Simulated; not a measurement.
## (AlSb)3(MgSe)1 [001] superlattice, started as zinc blende: phonons and vibrational spectra

How does (AlSb)3(MgSe)1 [001] superlattice, started as zinc blende vibrate, and is this structure a minimum?

Method: DFT LDA, scalar-relativistic, plane waves, PAW.

This is a report of a sequence of runs, with most program output left out.

The structure was built from a prototype and need not be the compound's stable phase.

## (1) Starting point

The structure is orthorhombic, space group Pmm2 (No. 25). Conventional cell: a = 4.297 Å, b = 4.297 Å, c = 12.155 Å, α = 90.00°, β = 90.00°, γ = 90.00°. Al has 2 Se at 2.63 Å and 2 Sb at 2.63 Å nearest. Al has 4 Sb at 2.63 Å nearest. Nearest to Al lie 4 Sb at 2.63 Å. Mg has 2 Sb at 2.63 Å and 2 Se at 2.63 Å nearest. Nearest to Sb lie 4 Al at 2.63 Å. Nearest to Sb lie 4 Al at 2.63 Å. Farther neighbours and most contacts between anions are not listed.

## (2) Coarse relaxation

The start is far from rest, so a relaxation with loose tolerances brings it close first.

Contents of input.yaml:

```yaml
crystal:
  lattice:
    - [3.03875, 3.03875, 0.0]
    - [-3.03875, 3.03875, 0.0]
    - [0.0, 0.0, 12.155]
  atoms:
    - { symbol: Al, position: [0.0, 0.0, 0.0] }
    - { symbol: Al, position: [0.5, 0.5, 0.25] }
    - { symbol: Al, position: [0.0, 0.0, 0.5] }
    - { symbol: Mg, position: [0.5, 0.5, 0.75] }
    - { symbol: Sb, position: [0.5, 0.0, 0.125] }
    - { symbol: Sb, position: [1.0, 0.5, 0.375] }
    - { symbol: Sb, position: [0.5, 0.0, 0.625] }
    - { symbol: Se, position: [1.0, 0.5, 0.875] }
kpoints:
  mp_grid: { grid: [6, 6, 2] }
hamiltonian:
  xc: lda
scf:
  occupations: { method: gaussian, width: 0.1 }
output:
  forces: true
  stress: true
  eigenvalues: true
relax:
  adjacent_minimum: "off"
  f_tol: 0.05
  max_steps: 80
  cell: { stress_tol: 0.5 }
```

Command:

```bash
$ dft run input.yaml --threads 4 --pin off --max-ram 14336MiB --backend cpu --events-out ev --progress --plain --runs-dir out
```

The job ended after 38 s (4 threads of Arm Neoverse V1, shared host; peak memory 0.7 GiB; 2.4 min of CPU time).

The steps of the relaxation:

| step | energy less that of the first step (eV) | largest force component (eV/Å) | pressure (GPa) | volume (Å³) |
| --- | --- | --- | --- | --- |
| 1 | 0.0000 | 0.9201 | -0.14 | 224.48 |
| 2 | -0.1035 | 0.4349 | -0.09 | 223.66 |
| 3 | -0.1388 | 0.0446 | -0.06 | 223.38 |
| 4* | -0.1386 | 0.0446 | -0.06 | 223.38 |

Relaxation steps marked * repeat the geometry before them on a plane-wave basis chosen anew for their cell, so energy and pressure can jump there.

Forces are held to the 4 operations that the run works with; a distortion that breaks them can't arise in this run.

| conventional cell, symmetrised | before | after | change |
| --- | --- | --- | --- |
| a (Å) | 4.297 | 4.307 | +0.2 % |
| b (Å) | 4.297 | 4.320 | +0.5 % |
| c (Å) | 12.155 | 12.006 | -1.2 % |
| volume (Å³/atom) | 28.06 | 27.92 | -0.5 % |

The atoms that moved most (Å, as changes of fractional coordinates times the final cell):

| atom | dx | dy | dz | length |
| --- | --- | --- | --- | --- |
| Se8 | 0.000 | 0.000 | 0.140 | 0.140 |
| Mg4 | 0.000 | 0.000 | 0.116 | 0.116 |
| Sb5 | 0.000 | 0.000 | -0.092 | 0.092 |
| Al1 | 0.000 | 0.000 | -0.071 | 0.071 |
| Al2 | 0.000 | 0.000 | -0.047 | 0.047 |
| Sb6 | 0.000 | 0.000 | -0.047 | 0.047 |
| Al3 | 0.000 | 0.000 | 0.013 | 0.013 |
| Sb7 | 0.000 | 0.000 | -0.012 | 0.012 |

Numbers from this step:

```
pressure          : -0.06056 GPa
volume per atom   : 27.92 Å³
gap on the k-mesh : 0 eV
```

In this step the volume went from 28.06 to 27.92 Å³/atom.

## (3) Relaxation

Harmonic phonons are second derivatives at a point where the forces vanish, and they are wanted at zero stress, so atoms and cell are relaxed first.

Contents of input.yaml:

```yaml
crystal:
  lattice:
    - [3.0455495824, 3.0455495824, 0.0]
    - [-3.0545373479, 3.0545373479, 0.0]
    - [0.0, 0.0, 12.0062687004]
  atoms:
    - { symbol: Al, position: [0.0, 0.0, -0.005886809] }
    - { symbol: Al, position: [0.5, 0.5, 0.2460538329] }
    - { symbol: Al, position: [0.0, 0.0, 0.5010828945] }
    - { symbol: Mg, position: [0.5, 0.5, 0.759636747] }
    - { symbol: Sb, position: [0.5, 0.0, 0.1173741592] }
    - { symbol: Sb, position: [1.0, 0.5, 0.371072615] }
    - { symbol: Sb, position: [0.5, 0.0, 0.6240405848] }
    - { symbol: Se, position: [1.0, 0.5, 0.8866259755] }
kpoints:
  mp_grid: { grid: [8, 8, 4] }
hamiltonian:
  xc: lda
scf:
  occupations: { method: gaussian, width: 0.1 }
output:
  forces: true
  stress: true
  eigenvalues: true
  write_density: true
  write_potential: true
  elf: true
  volumetric_format: npy
relax:
  adjacent_minimum: "off"
  f_tol: 0.005
  max_steps: 80
  cell: { stress_tol: 0.05 }
```

The job ended after 96 s (4 threads; peak memory 0.93 GiB).

Step by step:

| step | energy less that of the first step (eV) | largest force component (eV/Å) | pressure (GPa) | volume (Å³) |
| --- | --- | --- | --- | --- |
| 1 | 0.0000 | 0.0695 | -0.08 | 223.38 |
| 2 | -0.0004 | 0.0539 | 0.04 | 222.83 |
| 3 | -0.0012 | 0.0028 | 0.00 | 223.07 |
| 4* | -0.0012 | 0.0028 | 0.00 | 223.07 |

Relaxation steps marked * repeat the geometry before them on a plane-wave basis chosen anew for their cell, so energy and pressure can jump there.

Forces are held to the 4 operations that the run works with; a distortion that breaks them can't arise in this run.

| conventional cell, symmetrised | before | after | change |
| --- | --- | --- | --- |
| a (Å) | 4.307 | 4.305 | -0.1 % |
| b (Å) | 4.320 | 4.308 | -0.3 % |
| c (Å) | 12.006 | 12.029 | +0.2 % |
| volume (Å³/atom) | 27.92 | 27.88 | -0.1 % |

The atoms that moved most (Å, as changes of fractional coordinates times the final cell):

| atom | dx | dy | dz | length |
| --- | --- | --- | --- | --- |
| Mg4 | 0.000 | 0.000 | -0.010 | 0.010 |
| Al3 | 0.000 | 0.000 | 0.006 | 0.006 |
| Se8 | 0.000 | 0.000 | -0.006 | 0.006 |
| Sb6 | 0.000 | 0.000 | 0.005 | 0.005 |

Numbers from this step:

```yaml
pressure: -0.002373 GPa
volume_per_atom: 27.88 Å³
```

Valence density in the ac plane at fractional y = 0.500, with atoms of Al and Mg and Sb and Se within 0.2 Å of it. It is the smooth field of the valence electrons, not physical close to the nuclei.

Ten steps, logarithmic in the rise over the least value, from '_' (0 e/Å³) to '@' (33 e/Å³), each cell a mean:
```
::....__________________....
**++::..____________....--++
@@%%==::..__________..::++%%
##++--....__________..::==**
::::....__::==++==........::
__________++%%@@##::________
__________--****++..________
______________..____________
____________________________
____________________________
____________________________
____________________________
....____________________....
==--::..______________..::==
%%##==::..__________..::++##
##**--::....______....::++##
----::......____........::--
..........________..........
____________________________
____________________________
____________________________
____________________________
____________________________
____________________________
```
Columns run along a (4.3 Å), rows up along c (12.0 Å). Atoms in or near the plane, at fractional coordinates: Al at (0.50, 0.25), Mg at (0.50, 0.76), Sb at (0.00, 0.37), Se at (0.00, 0.89).

ELF in the ac plane at fractional y = 0.500, with atoms of Al and Mg and Sb and Se within 0.2 Å of it. It is the smooth field of the valence electrons, not physical close to the nuclei.

Values, 24 rows by 14 columns, each cell a mean:
```
0.75 0.73 0.66 0.51 0.29 0.10 0.03 0.02 0.04 0.16 0.38 0.58 0.69 0.74
0.58 0.68 0.76 0.73 0.61 0.31 0.10 0.05 0.15 0.44 0.66 0.75 0.75 0.64
0.16 0.43 0.77 0.82 0.77 0.52 0.19 0.10 0.28 0.65 0.80 0.82 0.67 0.31
0.57 0.71 0.84 0.86 0.74 0.33 0.10 0.06 0.14 0.50 0.81 0.86 0.81 0.66
0.80 0.81 0.82 0.67 0.25 0.16 0.30 0.33 0.26 0.12 0.41 0.77 0.82 0.81
0.57 0.55 0.47 0.22 0.08 0.35 0.34 0.25 0.38 0.24 0.09 0.32 0.51 0.56
0.12 0.12 0.11 0.07 0.05 0.21 0.34 0.35 0.32 0.12 0.05 0.09 0.11 0.12
0.02 0.03 0.06 0.10 0.12 0.10 0.10 0.11 0.10 0.11 0.12 0.09 0.05 0.03
0.01 0.02 0.05 0.09 0.15 0.20 0.22 0.22 0.21 0.18 0.13 0.07 0.03 0.02
0.02 0.02 0.03 0.05 0.07 0.10 0.13 0.13 0.12 0.09 0.06 0.04 0.02 0.02
0.07 0.06 0.04 0.03 0.03 0.04 0.05 0.05 0.05 0.04 0.03 0.04 0.05 0.06
0.37 0.33 0.23 0.12 0.06 0.03 0.02 0.02 0.02 0.03 0.08 0.16 0.27 0.35
0.48 0.49 0.47 0.38 0.21 0.08 0.03 0.02 0.04 0.12 0.27 0.42 0.48 0.49
0.22 0.28 0.38 0.44 0.42 0.24 0.10 0.06 0.13 0.32 0.45 0.42 0.34 0.25
0.01 0.05 0.24 0.40 0.53 0.47 0.28 0.21 0.34 0.53 0.48 0.36 0.15 0.02
0.02 0.07 0.27 0.49 0.72 0.73 0.56 0.47 0.63 0.76 0.64 0.41 0.18 0.04
0.28 0.34 0.51 0.75 0.89 0.80 0.45 0.28 0.58 0.88 0.86 0.67 0.43 0.31
0.50 0.58 0.72 0.83 0.80 0.35 0.10 0.19 0.12 0.57 0.83 0.80 0.66 0.54
0.34 0.38 0.47 0.52 0.42 0.13 0.10 0.15 0.07 0.23 0.48 0.51 0.43 0.36
0.08 0.10 0.16 0.24 0.31 0.33 0.32 0.31 0.32 0.33 0.29 0.21 0.13 0.09
0.02 0.02 0.05 0.11 0.20 0.30 0.37 0.39 0.35 0.27 0.17 0.09 0.04 0.02
0.01 0.02 0.02 0.05 0.08 0.13 0.16 0.18 0.16 0.11 0.07 0.04 0.02 0.01
0.09 0.07 0.04 0.03 0.03 0.04 0.05 0.05 0.05 0.03 0.03 0.03 0.05 0.08
0.46 0.40 0.27 0.14 0.05 0.02 0.02 0.02 0.02 0.03 0.08 0.18 0.33 0.43
```
Columns run along a (4.3 Å), rows up along c (12.0 Å). Atoms in or near the plane, at fractional coordinates: Al at (0.50, 0.25), Mg at (0.50, 0.76), Sb at (0.00, 0.37), Se at (0.00, 0.89).

Electrostatic potential energy in the ac plane at fractional y = 0.500, with atoms of Al and Mg and Sb and Se within 0.2 Å of it. With pseudopotentials it is smooth inside the atoms' cores, unlike the true potential.

Ten even steps from '_' (-21 eV) to '@' (11 eV), each cell a mean:
```
++**##%%@@@@@@@@@@@@@@%%##++
--::--##%%@@@@@@@@@@%%++::--
**++::++%%%%%%%%%%%%##----++
==----**%%####**######++::--
++++####**--..__..==####**++
@@@@%%##++________..**%%%%@@
@@@@@@%%**::____..==##%%@@@@
@@@@@@@@%%##******##%%@@@@@@
@@@@@@@@@@@@@@@@@@@@@@@@@@@@
@@@@@@@@@@@@@@@@@@@@@@@@@@@@
@@@@@@@@@@@@@@@@@@@@@@@@@@@@
@@@@@@@@@@@@@@@@@@@@@@@@@@@@
**##%%@@@@@@@@@@@@@@@@%%####
__..--**%%@@@@@@@@@@%%++::__
______==##@@@@@@@@%%**::____
______==##%%######%%**::____
..::==****==------++##**--::
##%%%%##==--++**==::++##%%##
@@@@%%##++::==++----**%%@@@@
@@@@@@%%##++==--==**%%%%@@@@
@@@@@@@@@@%%%%%%%%%%@@@@@@@@
@@@@@@@@@@@@@@@@@@@@@@@@@@@@
@@@@@@@@@@@@@@@@@@@@@@@@@@@@
@@@@@@@@@@@@@@@@@@@@@@@@@@@@
```
Columns run along a (4.3 Å; values clipped at the 3rd and 97th percentile), rows up along c (12.0 Å). Atoms in or near the plane, at fractional coordinates: Al at (0.50, 0.25), Mg at (0.50, 0.76), Sb at (0.00, 0.37), Se at (0.00, 0.89).

In this step the volume went from 27.92 to 27.88 Å³/atom.

## (4) Tight relaxation

Phonons need a cell at rest on their own settings, so the relaxation is repeated with tight tolerances on forces and stress, using the mesh and the filling of the phonon run that follows.

Contents of input.yaml:

```yaml
crystal:
  lattice:
    - [3.0440242095, 3.0440242095, 0.0]
    - [-3.0460408455, 3.0460408455, 0.0]
    - [0.0, 0.0, 12.0287643924]
  atoms:
    - { symbol: Al, position: [0.0, 0.0, -0.0060067159] }
    - { symbol: Al, position: [0.5, 0.5, 0.2464220678] }
    - { symbol: Al, position: [0.0, 0.0, 0.5016184216] }
    - { symbol: Mg, position: [0.5, 0.5, 0.7587825441] }
    - { symbol: Sb, position: [0.5, 0.0, 0.1171250147] }
    - { symbol: Sb, position: [1.0, 0.5, 0.3715054322] }
    - { symbol: Sb, position: [0.5, 0.0, 0.6244232844] }
    - { symbol: Se, position: [1.0, 0.5, 0.8861299509] }
kpoints:
  mp_grid: { grid: [8, 8, 4] }
hamiltonian:
  xc: lda
scf:
  occupations: { method: methfessel_paxton, width: 0.2 }
output:
  forces: true
  stress: true
  eigenvalues: true
relax:
  adjacent_minimum: "off"
  f_tol: 0.001
  max_steps: 60
  cell: { stress_tol: 0.01 }
```

The job ended after 85 s (4 threads; peak memory 0.93 GiB).

Little changed from the start: no atom moved by 0.005 Å and no cell edge by 0.1 %.

This step gave:

* pressure: 6.98e-4 GPa

The largest force component left is 0.76 meV/Å and the pressure is 0.001 GPa, within the tolerances set. The cell now holds 27.88 Å³/atom.

## (5) Linear response at the zone centre

The zone centre is the only wavevector solved here; it holds the modes that light can see, as far as symmetry allows. No field response is asked, since the mesh shows no gap.

Contents of input.yaml:

```yaml
crystal:
  lattice:
    - [3.0433623913, 3.0433623913, 0.0]
    - [-3.0447984765, 3.0447984765, 0.0]
    - [0.0, 0.0, 12.0363187479]
  atoms:
    - { symbol: Al, position: [0.0, 0.0, -0.0060099691] }
    - { symbol: Al, position: [0.5, 0.5, 0.2464089136] }
    - { symbol: Al, position: [0.0, 0.0, 0.5015837036] }
    - { symbol: Mg, position: [0.5, 0.5, 0.7588567045] }
    - { symbol: Sb, position: [0.5, 0.0, 0.1171319614] }
    - { symbol: Sb, position: [1.0, 0.5, 0.371486916] }
    - { symbol: Sb, position: [0.5, 0.0, 0.6243692061] }
    - { symbol: Se, position: [1.0, 0.5, 0.8861725636] }
kpoints:
  mp_grid: { grid: [8, 8, 4] }
hamiltonian:
  xc: lda
scf:
  occupations: { method: methfessel_paxton, width: 0.2 }
output:
  eigenvalues: true
phonons:
  method: dfpt
```

Run time: 8.8 min. Hardware: 4 threads; peak memory 3.6 GiB.

This step gave:

| Item | Value |
| --- | --- |
| sum-rule residual before enforcement | 4.55e-5 eV/Å² |
| point group | mm2 |
| highest optical mode at the zone centre (no LO-TO term) | 338.4 cm⁻¹ |
| lowest optical zone-centre mode | 41.63 cm⁻¹ |

Patterns of degenerate modes are one choice out of their space. Modes at Γ, with each element's share of the kinetic energy:

| mode | frequency (cm⁻¹) | symmetry | Al % | Mg % | Sb % | Se % |
| --- | --- | --- | --- | --- | --- | --- |
| 1 | 0.0 | acoustic | 15 | 4 | 66 | 14 |
| 2 | 0.0 | acoustic | 15 | 4 | 66 | 14 |
| 3 | 0.0 | acoustic | 15 | 4 | 66 | 14 |
| 4 | 41.6 | B2 | 5 | 11 | 82 | 2 |
| 5 | 45.9 | B1 | 14 | 6 | 62 | 18 |
| 6 | 52.8 | B2 | 19 | 0 | 72 | 8 |
| 7 | 60.1 | B1 | 18 | 0 | 80 | 2 |
| 8 | 65.8 | B1 | 7 | 18 | 38 | 38 |
| 9 | 71.7 | B2 | 26 | 0 | 26 | 48 |
| 10 | 98.7 | A1 | 10 | 1 | 80 | 8 |
| 11 | 112.4 | A1 | 6 | 6 | 48 | 40 |
| 12 | 152.3 | A1 | 0 | 0 | 73 | 27 |
| 13 | 220.6 | B1 | 0 | 71 | 0 | 28 |
| 14 | 232.4 | B2 | 71 | 1 | 1 | 27 |
| 15 | 258.9 | A1 | 2 | 87 | 7 | 4 |
| 16 | 277.8 | B2 | 80 | 1 | 19 | 0 |
| 17 | 284.5 | B2 | 8 | 76 | 15 | 1 |
| 18 | 294.0 | B2 | 75 | 7 | 19 | 0 |
| 19 | 307.2 | B1 | 82 | 0 | 18 | 0 |
| 20 | 308.2 | A1 | 83 | 0 | 14 | 3 |
| 21 | 313.3 | B1 | 82 | 0 | 17 | 0 |
| 22 | 326.4 | B1 | 82 | 0 | 17 | 0 |
| 23 | 331.9 | A1 | 89 | 0 | 8 | 2 |
| 24 | 338.4 | A1 | 95 | 0 | 3 | 1 |

Displacements in mode 4 (41.6 cm⁻¹), the largest set to 1:
```
Al1  0.28 -0.28  0.00
Al2  0.30 -0.30  0.00
Al3  0.48 -0.48  0.00
Mg4 -0.95  0.95  0.00
Sb5  0.30 -0.30  0.00
Sb6  0.52 -0.52  0.00
Sb7 -1.00  1.00  0.00
Se8  0.21 -0.21  0.00
```

Displacements in mode 18 (294.0 cm⁻¹), the largest set to 1:
```
Al1  0.07 -0.07  0.00
Al2  1.00 -1.00  0.00
Al3  0.51 -0.51  0.00
Mg4  0.36 -0.36  0.00
Sb5 -0.22  0.22  0.00
Sb6 -0.13  0.13  0.00
Sb7 -0.07  0.07  0.00
Se8  0.00  0.00  0.00
```

Before it was imposed, the acoustic sum rule was missed by 4.6e-5 eV/Å². Small misses are needed for a sound result but don't prove that mesh and cutoff are converged. The lowest optical mode is real, 41.6 cm⁻¹.

## (6) Isotope substitution, element Mg, natural mass 24.305 amu

An isotope changes the mass and not the force constants, so no new electronic calculation is needed; the shifts show which modes move this element.

The same force constants with the mass of Mg changed from 24.305 to 25.983 u (phonopy, no LO-TO term). Both lists are sorted by frequency; levels can cross, so a row need not hold one and the same mode. Modes under 3 cm⁻¹ are left out. Isotope shifts, by row:

| q | rank | natural mass (cm⁻¹) | changed mass (cm⁻¹) |
| --- | --- | --- | --- |
| 0 0 0 | 4 | 41.63 | 41.47 |
| 0 0 0 | 5 | 45.94 | 45.84 |
| 0 0 0 | 6 | 52.84 | 52.84 |
| 0 0 0 | 7 | 60.15 | 60.14 |
| 0 0 0 | 8 | 65.81 | 65.41 |
| 0 0 0 | 9 | 71.71 | 71.71 |
| 0 0 0 | 10 | 98.65 | 98.6 |
| 0 0 0 | 11 | 112.4 | 112.2 |
| 0 0 0 | 12 | 152.3 | 152.3 |
| 0 0 0 | 13 | 220.6 | 215.5 |
| 0 0 0 | 14 | 232.4 | 232.3 |
| 0 0 0 | 15 | 258.9 | 251.5 |
| 0 0 0 | 16 | 277.8 | 276.6 |
| 0 0 0 | 17 | 284.5 | 278.3 |
| 0 0 0 | 18 | 294 | 293.6 |
| 0 0 0 | 19 | 307.2 | 307.2 |
| 0 0 0 | 20 | 308.2 | 308.2 |
| 0 0 0 | 21 | 313.3 | 313.3 |
| 0 0 0 | 22 | 326.4 | 326.4 |
| 0 0 0 | 23 | 331.9 | 331.9 |
| 0 0 0 | 24 | 338.4 | 338.3 |

A mode of this element alone would shift by -3.28 %. The highest zone-centre frequency without the field goes from 338.4 to 338.3 cm⁻¹ (-0.0 %). The product of the frequency ratios over all optical modes at Γ is 0.909; the product rule, (m/m′)^(3k/2) (M′/M)^(3/2) with k = 1 such atoms and M the mass of the cell, gives 0.909.

## (7) Isotope substitution, element Sb, natural mass 121.76 amu

The same for Sb, from 121.76 to 122.90 u.

A mode of this element alone would shift by -0.47 %. The highest zone-centre frequency without the field goes from 338.4 to 338.3 cm⁻¹ (-0.0 %). The product of the frequency ratios over all optical modes at Γ is 0.968; the product rule, (m/m′)^(3k/2) (M′/M)^(3/2) with k = 3 such atoms and M the mass of the cell, gives 0.968.

## (8) Another isotope, element Se, natural mass 78.971 amu

The same for Se, from 78.97 to 81.92 u.

The same force constants with the mass of Se changed from 78.971 to 81.917 u (phonopy, no LO-TO term). Both lists are sorted by frequency; levels can cross, so a row need not hold one and the same mode. Modes under 3 cm⁻¹ are left out. Isotope shifts, by row:

| q | rank | natural mass (cm⁻¹) | changed mass (cm⁻¹) |
| --- | --- | --- | --- |
| 0 0 0 | 4 | 41.63 | 41.61 |
| 0 0 0 | 5 | 45.94 | 45.79 |
| 0 0 0 | 6 | 52.84 | 52.76 |
| 0 0 0 | 7 | 60.15 | 60.13 |
| 0 0 0 | 8 | 65.81 | 65.36 |
| 0 0 0 | 9 | 71.71 | 71.08 |
| 0 0 0 | 10 | 98.65 | 98.5 |
| 0 0 0 | 11 | 112.4 | 111.6 |
| 0 0 0 | 12 | 152.3 | 151.5 |
| 0 0 0 | 13 | 220.6 | 219.5 |
| 0 0 0 | 14 | 232.4 | 231.3 |
| 0 0 0 | 15 | 258.9 | 258.7 |
| 0 0 0 | 16 | 277.8 | 277.8 |
| 0 0 0 | 17 | 284.5 | 284.4 |
| 0 0 0 | 18 | 294 | 294 |
| 0 0 0 | 19 | 307.2 | 307.2 |
| 0 0 0 | 20 | 308.2 | 308 |
| 0 0 0 | 21 | 313.3 | 313.3 |
| 0 0 0 | 22 | 326.4 | 326.4 |
| 0 0 0 | 23 | 331.9 | 331.8 |
| 0 0 0 | 24 | 338.4 | 338.3 |

A mode of this element alone would shift by -1.81 %. The highest zone-centre frequency without the field goes from 338.4 to 338.3 cm⁻¹ (-0.0 %). The product of the frequency ratios over all optical modes at Γ is 0.954; the product rule, (m/m′)^(3k/2) (M′/M)^(3/2) with k = 1 such atoms and M the mass of the cell, gives 0.954.

## (9) Outcome

- space group after relaxation (within 0.01 Å): Pmm2
- volume per atom: 27.9 Å³
- electronic character: no gap on this mesh
- highest optical mode at the zone centre (no LO-TO term): 338 cm⁻¹
- lowest optical zone-centre mode: 41.6 cm⁻¹
- imaginary modes at Γ (the only wavevector solved): none

What this shows: The structure is stable against zone-centre distortions, since no mode there is imaginary; runs at other wavevectors are not part of this account. The optical modes at Γ span 42 to 338 cm⁻¹. The dispersion is not part of this account. The highest mode in this list at Γ, 338.4 cm⁻¹, is mostly motion of Al (95 % of the kinetic energy). With no gap, or one that is small against the smearing, the frequencies hang on the k mesh and the smearing, most of all near Kohn anomalies. A semilocal functional can close a gap that the real compound would have, so the metallic treatment may be an artefact of the level. Spin-orbit coupling is left out, which can matter for the heavy elements here. The starting cell was built on a prototype and not taken from a measurement, so the phase need not exist. These are harmonic frequencies at zero temperature: anharmonic shifts, linewidths and thermal expansion are left out.

[Logs are printed without paths, hosts, clocks, repeated set-up lines and the standing remarks that a program may print on its own settings, such as how far it seeks lower states.]

[Hosts, paths, dates, database ids (printed as entryN), source tags and the programs' standing remarks are cut or masked in the printed files.]
